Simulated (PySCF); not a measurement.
Gas-phase reaction: 5 C2H4 ⇌ 4 CH3 + 2 C3H4 (allene)

Computed with PySCF (xtb for GFN2) and rigid-rotor harmonic-oscillator thermochemistry at 1 bar. Table values come from the NASA 1993 polynomials. † marks an energy on the PBE0/def2-TZVP geometry and frequencies; other levels use their own. MP2 freezes the core. Open shells (unrestricted): CH3 (multiplicity 2); the rest are closed-shell singlets. GFN2 has no spin-polarisation term. B3LYP is the form with VWN-RPA correlation. For this reaction the table lies outside the span of B3LYP, CCSD(T), M06-2X, MP2, PBE0, r2SCAN, ωB97M-V, ωB97X-V in their largest bases here; which side is off was not settled. MP2 isn't extrapolated to the basis-set limit; its ΔH°(298 K) is 694.5 kJ in def2-SVP and 702.6 kJ in def2-TZVPP. The harmonic model lacks anharmonicity and excited electronic states, which grow with temperature; levels with a mode under 35 cm⁻¹ are left out.

```json
[
 {"level": "table", "ΔH°(298 K), kJ": "706.9", "minus table": "-", "ΔG°(1200 K), kJ": "481.0"},
 {"level": "B3LYP/def2-TZVP†", "ΔH°(298 K), kJ": "647.7", "minus table": "-59.2", "ΔG°(1200 K), kJ": "416.2"},
 {"level": "GFN2-xTB", "ΔH°(298 K), kJ": "879.2", "minus table": "172.3", "ΔG°(1200 K), kJ": "641.7"},
 {"level": "HF/def2-TZVP†", "ΔH°(298 K), kJ": "467.9", "minus table": "-239.0", "ΔG°(1200 K), kJ": "236.4"},
 {"level": "M06-2X/def2-TZVP†", "ΔH°(298 K), kJ": "682.4", "minus table": "-24.5", "ΔG°(1200 K), kJ": "450.8"},
 {"level": "MP2/def2-TZVPP†", "ΔH°(298 K), kJ": "702.6", "minus table": "-4.3", "ΔG°(1200 K), kJ": "471.1"},
 {"level": "PBE/def2-SVP", "ΔH°(298 K), kJ": "676.0", "minus table": "-30.9", "ΔG°(1200 K), kJ": "440.9"},
 {"level": "PBE0/def2-SVP†", "ΔH°(298 K), kJ": "657.1", "minus table": "-49.8", "ΔG°(1200 K), kJ": "425.6"},
 {"level": "r2SCAN/def2-TZVP†", "ΔH°(298 K), kJ": "590.5", "minus table": "-116.4", "ΔG°(1200 K), kJ": "358.9"}
]
```
